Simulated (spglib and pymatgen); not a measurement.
Space group P6/mmm (No. 191); a = b = 4.9500 Å, c = 3.5818 Å, α = β = 90.00°, γ = 120.00°

| atom | site | symmetry | x | y | z |
|---|---|---|---|---|---|
| Ca | 1a | 6/mmm | 0.0000 | 0.0000 | 0.0000 |
| Hg | 2d | -6m2 | 0.3333 | 0.6667 | 0.5000 |

Question: Decompose the zone-centre vibrations into irreducible representations and say which are IR or Raman active.

Answer: Point group 6/mmm, 3 atoms in the primitive cell, 9 modes. Γ = B1g + E2g + 2A2u + 2E1u. Acoustic: A2u + E1u. IR active: A2u + E1u. Raman active: E2g. Silent: B1g. (Labels as in phonopy's character tables, standard setting.)

Structure: Materials Project mp-11287, relaxed with DFT. Worked out with spglib and pymatgen to 0.01 Å.
